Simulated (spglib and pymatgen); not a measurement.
Space group I4/mcm (No. 140); a = 7.649 Å, b = 7.649 Å, c = 7.786 Å, α = 90.00°, β = 90.00°, γ = 90.00°

| atom | site | symmetry | x | y | z |
|---|---|---|---|---|---|
| Ca | 4a | 422 | 0.0000 | 0.0000 | 0.2500 |
| Ni | 16l | ..m | 0.3603 | 0.1397 | 0.1651 |
| Sn | 8h | m.2m | 0.1583 | 0.3417 | 0.0000 |

### Question
What layers does a cut along (110) meet, and what is the surface unit cell?

### Answer
Surface mesh 6.664 Å × 6.664 Å, angle 108.5°, area 42.11 Å². The stacking repeats (up to a lateral shift) every 5.409 Å. Layers (atoms within 0.1 Å grouped), per mesh:

| layer | height (Å) | atoms | gap to next (Å) |
|---|---|---|---|
| 1 | 0.00 | Ni2 | 0.20 |
| 2 | 0.20 | Sn | 0.99 |
| 3 | 1.19 | Ca2 | 0.99 |
| 4 | 2.19 | Sn | 0.20 |
| 5 | 2.39 | Ni2 | 1.51 |
| 6 | 3.90 | Sn2 Ni4 | 1.51 |

The structure is the DFT-relaxed one (GGA, GGA+U or r2SCAN) of Materials Project entry mp-510484. (spglib and pymatgen; tolerance 0.01 Å.)
